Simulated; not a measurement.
The lowest singlet and triplet of C2H4 (SMILES [CH]C); geometries from B3LYP-D3(BJ)/def2-TZVP, each state relaxed from the structure named, with no frequency check.
Singlet (charge 0, multiplicity 1):
```xyz
6

C      0.759    -0.416     0.041
C     -0.557     0.181    -0.084
H      1.481     0.423     0.102
H     -0.649     0.293     1.030
H     -1.362    -0.494    -0.377
H     -0.684     1.188    -0.500
```
Triplet (charge 0, multiplicity 3):
```csv
atom,x (Å),y (Å),z (Å)
C,0.7933,-0.2888,-0.1091
C,-0.5941,0.1385,0.0437
H,1.7528,0.1411,0.1400
H,-0.8648,0.2982,1.0975
H,-1.2831,-0.6138,-0.3522
H,-0.8003,1.0760,-0.4929
```

```tsv
level	gap E(singlet) − E(triplet), adiabatic (kcal/mol)
R-HF/cc-pVTZ	23.75
R-HF/cc-pVQZ	23.54
R-SVWN5/def2-TZVPP	3.76
U-SVWN5/def2-TZVPP (spin-contaminated)	3.68
U-r2SCAN/def2-TZVPP (spin-contaminated)	9.18
U-wB97X-V/def2-TZVPP (spin-contaminated)	2.32
U-B2PLYP/def2-TZVPP (spin-contaminated)	5.06
R-MP2/cc-pVDZ	10.10
R-MP2/cc-pVTZ	7.27
U-MP2/cc-pVTZ (spin-contaminated)	9.66
R-MP2/cc-pVQZ	6.09
R-SCS-MP2/cc-pVDZ	6.55
U-CCSD/cc-pVDZ (spin-contaminated)	8.15
R-CCSD/cc-pVTZ	5.77
U-CCSD/cc-pVTZ (spin-contaminated)	6.30
U-CCSD/cc-pVQZ (spin-contaminated)	5.64
R-CCSD(T)/cc-pVQZ	3.54
SC-NEVPT2 on SA-CASSCF(2,2)/cc-pVDZ	8.03
FIC-NEVPT4(SD) on SA-CASSCF(2,2)/cc-pVDZ	7.42
FIC-MRCISD+Q on SA-CASSCF(2,2)/cc-pVTZ	4.70
```

The rows run from 2.32 (U-wB97X-V/def2-TZVPP (spin-contaminated)) to 23.75 kcal/mol (R-HF/cc-pVTZ). In cc-pVQZ the value moves R-HF 23.54, R-MP2 6.09, R-CCSD(T) 3.54, a shift of -20.00 from R-HF to R-CCSD(T). From cc-pVDZ to cc-pVQZ R-MP2 changes by -4.01.

A positive gap puts the triplet lower; no zero-point energy. R- takes a restricted singlet. U- takes an unrestricted singlet (broken symmetry where lower, unprojected). The triplet is unrestricted in single-reference levels. Active spaces average the two states.

Cores are frozen in the correlated methods.

Doubts at one or more of the structures used: a restricted determinant that unrestricted orbitals would lower (R-HF/cc-pVTZ, R-HF/cc-pVQZ, R-SVWN5/def2-TZVPP, R-MP2/cc-pVDZ, R-MP2/cc-pVTZ, R-MP2/cc-pVQZ, R-SCS-MP2/cc-pVDZ, R-CCSD/cc-pVTZ, R-CCSD(T)/cc-pVQZ); T1 above 0.05 (U-CCSD/cc-pVDZ (spin-contaminated), U-CCSD/cc-pVTZ (spin-contaminated), U-CCSD/cc-pVQZ (spin-contaminated)).

Programs: an electronic-structure code (Gaussian orbitals). Each number belongs to the level named beside it.

The program is a code for electronic structure.
